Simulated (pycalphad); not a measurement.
**Freezing of Zn-Sn alloys with rising Sn**

All values are pycalphad results on the COST 507 light-alloy database (1999) (1 atm), not direct measurements. The database dates from 1999; later assessments differ in places, in temperatures and in the compounds included. Amounts are mole fractions of atoms.

Scheil-Gulliver runs (no diffusion in the solid, steps of 2 K) beside full equilibrium.

| alloy | liquidus (K) | Scheil, half solid (K) | Scheil, 80 % solid (K) | Scheil, invariant end (K) | liquid left at that end | equilibrium solidus (K) |
|---|---|---|---|---|---|---|
| Zn-39.8Sn (at.%) | 627 | 510 | at the invariant end | 472 | 0.46 | 472 |
| Zn-59.7Sn (at.%) | 583 | at the invariant end | at the invariant end | 472 | 0.69 | 472 |
| Zn-79.6Sn (at.%) | 509 | at the invariant end | at the invariant end | 472 | 0.92 | 472 |
